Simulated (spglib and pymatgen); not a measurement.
# Ti2GaC: one structure

Consider the following.

```yaml
crystal:
  lattice:
    - [3.07046, 0.00000, 0.00000]
    - [-1.53523, 2.65910, 0.00000]
    - [0.00000, 0.00000, 13.33673]
  atoms:
    - { symbol: Ti, position: [0.33333, 0.66667, 0.08596] }
    - { symbol: Ti, position: [0.66667, 0.33333, 0.91404] }
    - { symbol: Ti, position: [0.66667, 0.33333, 0.58596] }
    - { symbol: Ti, position: [0.33333, 0.66667, 0.41404] }
    - { symbol: Ga, position: [0.33333, 0.66667, 0.75000] }
    - { symbol: Ga, position: [0.66667, 0.33333, 0.25000] }
    - { symbol: C, position: [0.00000, 0.00000, 0.50000] }
    - { symbol: C, position: [0.00000, 0.00000, 0.00000] }
```

Problem. Find the space group, the conventional cell and the occupied Wyckoff positions.

Solution. Hexagonal, point group 6/mmm, Pearson symbol hP8; the primitive cell holds 8 atoms. Sites, in one of the equivalent choices of origin:

Space group P6₃/mmc (No. 194); a = b = 3.0705 Å, c = 13.3367 Å, α = β = 90.00°, γ = 120.00°

```tsv
atom	site	symmetry	x	y	z
Ti	4f	3m.	0.3333	0.6667	0.0860
Ga	2d	-6m2	0.6667	0.3333	0.2500
C	2a	-3m.	0.0000	0.0000	0.0000
```

Structure: Materials Project mp-12537, relaxed with DFT. (spglib and pymatgen; tolerance 0.01 Å.)
